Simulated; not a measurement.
Input file for the program: U-CCSD(T)/cc-pV(D+d)Z on SiF, 2S+1 = 2, a point of a bond scan (R = 4.371 Å). Files ending in .json are basis or fitting sets from the Basis Set Exchange.

Input for the program:
```yaml
crystal:
  periodic: [false, false, false]
  atoms:
    - {symbol: Si, position_ang: [-0.00000000, -0.00000000, -0.63347173]}
    - {symbol: F, position_ang: [0.00000000, 0.00000000, 3.73748321]}
basis:
  gaussian:
    orbitals: cc-pV_D+d_Z.json
magnetization: {spin_polarized: true, initial_magnetization: 1}
correlation: {method: ccsd_t, electrons: outside_noble_gas}
scf: {omitted_lower_state_checks: [cluster_reference]}
```

The log:

```
WARN dft: RAYON_NUM_THREADS=1 ignored (pool sized by the plan → 1); use --threads N
Functional definition: HF
these checks for a lower state are left out or cut short: cluster_reference
integrals: 0.01 GiB planned
386 factors; integrals over basis functions are off by at most 1.1e-4 eV
mean field: 0.07 GiB planned
mean field evaluation 1: about -10556.7909 eV, gradient 2.9e1 eV
mean field evaluation 2: about -10556.7910 eV, gradient 2.9e1 eV
mean field evaluation 4: about -10557.9114 eV, gradient 2.3e1 eV
mean field evaluation 8: about -10560.0840 eV, gradient 1.5e0 eV
mean field evaluation 16: about -10563.7662 eV, gradient 1.5e0 eV
mean field evaluation 32: about -10560.0575 eV, gradient 9.1e-1 eV
mean field evaluation 64: about -10564.1632 eV, gradient 3.3e-6 eV
mean field evaluation 96: about -10564.1464 eV, gradient 6.0e-1 eV
mean field evaluation 128: about -10564.1082 eV, gradient 3.2e0 eV
mean field evaluation 160: about -10564.1580 eV, gradient 9.1e-2 eV
mean field evaluation 192: about -10563.7924 eV, gradient 9.8e-1 eV
mean field evaluation 224: about -10563.8173 eV, gradient 3.6e-3 eV
mean field evaluation 256: about -10564.1519 eV, gradient 9.0e-2 eV
mean field evaluation 288: about -10564.1624 eV, gradient 2.6e-2 eV
mean field evaluation 320: about -10563.8157 eV, gradient 3.9e-1 eV
mean field evaluation 352: about -10563.8069 eV, gradient 8.6e-3 eV
mean field evaluation 384: about -10560.0673 eV, gradient 6.3e-1 eV
mean field -10564.16319361 eV, -388.2258367183 hartree, gradient 2.4e-6 eV, S^2 1.763766; 23 other end points of the search recorded, 0 dependent functions left out
6 core orbitals not correlated
reference -10564.16319361 eV, -388.2258367183 hartree; 6, 5 occupied and 25, 26 virtual orbitals, 386 factors
second order -5.06636379 eV of doubles, -0.00000000 eV of singles
coupled cluster: 0.07 GiB planned
cycle   1  -5.66320376 eV  change   -6.0e-1 eV  update   6.0e-2
cycle   2  -5.88501506 eV  change   -2.2e-1 eV  update   2.3e-2
cycle   3  -5.89299025 eV  change   -8.0e-3 eV  update   5.8e-3
cycle   4  -5.89519823 eV  change   -2.2e-3 eV  update   1.6e-3
cycle   5  -5.89583483 eV  change   -6.4e-4 eV  update   5.8e-4
cycle   6  -5.89574978 eV  change    8.5e-5 eV  update   1.9e-4
cycle   7  -5.89571478 eV  change    3.5e-5 eV  update   1.4e-4
cycle   8  -5.89573228 eV  change   -1.8e-5 eV  update   1.0e-4
cycle   9  -5.89575754 eV  change   -2.5e-5 eV  update   6.9e-5
cycle  10  -5.89574073 eV  change    1.7e-5 eV  update   4.3e-5
cycle  11  -5.89574026 eV  change    4.7e-7 eV  update   2.8e-5
cycle  12  -5.89573594 eV  change    4.3e-6 eV  update   2.0e-5
cycle  13  -5.89573875 eV  change   -2.8e-6 eV  update   1.1e-5
coupled cluster: 0.07 GiB planned
perturbative correction -0.05349180 eV, -0.0019657873 hartree
Total energy: -10570.11242415 eV, -388.4444669082 hartree
Checks for a lower state left out: cluster_reference
```

Self-consistency was reached. Its determinant has ⟨S²⟩ = 1.76, a mixture of spin states.

Cost: around 5 core-seconds (rough).
